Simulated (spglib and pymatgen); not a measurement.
Simulated powder pattern, Cu Kα1, λ = 1.54056 Å (kinematic, ideal powder, no thermal factors, no anomalous dispersion; the 14 strongest lines at most, above 1 %, up to 2θ = 90°):

```json
[
 {"2θ (°)": "24.00", "I/Imax (%)": "100"},
 {"2θ (°)": "24.63", "I/Imax (%)": "14"},
 {"2θ (°)": "25.57", "I/Imax (%)": "84"},
 {"2θ (°)": "25.58", "I/Imax (%)": "26"},
 {"2θ (°)": "25.89", "I/Imax (%)": "23"},
 {"2θ (°)": "25.96", "I/Imax (%)": "34"},
 {"2θ (°)": "27.12", "I/Imax (%)": "15"},
 {"2θ (°)": "27.40", "I/Imax (%)": "28"},
 {"2θ (°)": "28.97", "I/Imax (%)": "20"},
 {"2θ (°)": "29.56", "I/Imax (%)": "15"},
 {"2θ (°)": "30.79", "I/Imax (%)": "19"},
 {"2θ (°)": "32.53", "I/Imax (%)": "15"},
 {"2θ (°)": "33.65", "I/Imax (%)": "21"},
 {"2θ (°)": "52.36", "I/Imax (%)": "21"}
]
```

Problem. Pick the candidate that matches the pattern.
(A) Fe2Ag(MoO4)3, P-1 (No. 2), a = 7.0239 Å, b = 7.0630 Å, c = 11.3033 Å, α = 83.55°, β = 80.85°, γ = 81.76°
(B) Cs4Fe(MoO4)3, Cc (No. 9), a = 6.3795 Å, b = 11.0653 Å, c = 24.8152 Å, α = γ = 90.00°, β = 90.26°
(C) NaFe2(MoO4)3, P-1 (No. 2), a = 6.9738 Å, b = 6.9970 Å, c = 11.9208 Å, α = 76.65°, β = 76.59°, γ = 88.27°
(D) NaFe2(MoO4)3, P-1 (No. 2), a = 7.0653 Å, b = 7.0670 Å, c = 11.3554 Å, α = 80.05°, β = 84.03°, γ = 80.89°

Solution. A, Fe2Ag(MoO4)3, P-1 (No. 2), a = 7.0239 Å, b = 7.0630 Å, c = 11.3033 Å, α = 83.55°, β = 80.85°, γ = 81.76°

Other candidates: NaFe2(MoO4)3, DFT-relaxed, Materials Project mp-556765; NaFe2(MoO4)3, DFT-relaxed, Materials Project mp-555752; Cs4Fe(MoO4)3, DFT-relaxed, Materials Project mp-1226269.

The structure is the DFT-relaxed one (GGA, GGA+U or r2SCAN) of Materials Project entry mp-560130. Worked out with spglib and pymatgen to 0.01 Å.
